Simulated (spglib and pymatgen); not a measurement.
Film: Ba3ZnN2O, P4/mmm (No. 123), a = b = 4.1498 Å, c = 9.2928 Å, α = β = γ = 90.00°.

Substrate: Cu, Fm-3m (No. 225), a = b = c = 3.5774 Å, α = β = γ = 90.00°; face (001).

Question: Find a small coincidence cell for low-index faces of Ba3ZnN2O on Cu (001), and its misfit.

Answer: This is not unique; one that fits is lattice matching after Zur and McGill, cells up to 250 Å², about 3 % in length and 1 % in angle, strain as put on the film; geometry alone, chemistry at the interface ignored.

```json
[
 {"film face": "(001)", "film meshes": "5", "substrate meshes": "13", "area (Å²)": "83.2", "side 1 (Å)": "9.12", "side 2 (Å)": "9.12", "angle (°)": "90.0", "strain 1 (%)": "-1.7", "strain 2 (%)": "-1.7"},
 {"film face": "(100)", "film meshes": "6", "substrate meshes": "36", "area (Å²)": "230.4", "side 1 (Å)": "10.12", "side 2 (Å)": "22.77", "angle (°)": "90.0", "strain 1 (%)": "-0.6", "strain 2 (%)": "+0.1"},
 {"film face": "(110)", "film meshes": "4", "substrate meshes": "33", "area (Å²)": "211.2", "side 1 (Å)": "10.73", "side 2 (Å)": "19.76", "angle (°)": "84.8", "strain 1 (%)": "-2.4", "strain 2 (%)": "-0.8"},
 {"film face": "(101)", "film meshes": "3", "substrate meshes": "20", "area (Å²)": "128.0", "side 1 (Å)": "10.12", "side 2 (Å)": "12.65", "angle (°)": "90.0", "strain 1 (%)": "-0.6", "strain 2 (%)": "+1.6"}
]
```

Cu: The structure is the DFT-relaxed one (GGA, GGA+U or r2SCAN) of Materials Project entry mp-30.

Coordinates from mp-545788 of the Materials Project (computed, not measured). Worked out with spglib and pymatgen to 0.01 Å.
